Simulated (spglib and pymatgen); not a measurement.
Simulated powder pattern, Cu Kα1, λ = 1.54056 Å (kinematic, ideal powder, no thermal factors, no anomalous dispersion; the 14 strongest lines at most, above 1 %, up to 2θ = 90°):

```csv
2θ (°),I/Imax (%)
32.40,27
39.60,73
42.31,90
42.63,43
43.18,35
44.36,100
46.31,95
49.62,70
49.63,35
52.67,28
54.03,20
67.44,19
75.27,18
82.49,26
```

Task: To which candidate does the pattern belong?
A. Tb2Si5Ni3, Ibam (No. 72), a = 9.5401 Å, b = 11.0716 Å, c = 5.6454 Å, α = β = γ = 90.00°
B. Eu3(SiNi3)2, Im-3m (No. 229), a = b = c = 8.8903 Å, α = β = γ = 90.00°
C. FeSiNi, Pnma (No. 62), a = 5.2464 Å, b = 3.6716 Å, c = 6.9489 Å, α = β = γ = 90.00°
D. Nd3(SiNi3)2, Im-3m (No. 229), a = b = c = 8.9245 Å, α = β = γ = 90.00°

Result: C, FeSiNi, Pnma (No. 62), a = 5.2464 Å, b = 3.6716 Å, c = 6.9489 Å, α = β = γ = 90.00°

Other candidates: Nd3(SiNi3)2, DFT-relaxed, Materials Project mp-1190765; Tb2Si5Ni3, DFT-relaxed, Materials Project mp-15204; Eu3(SiNi3)2, DFT-relaxed, Materials Project mp-1191000.

The structure is the DFT-relaxed one (GGA, GGA+U or r2SCAN) of Materials Project entry mp-1103705. Worked out with spglib and pymatgen to 0.01 Å.
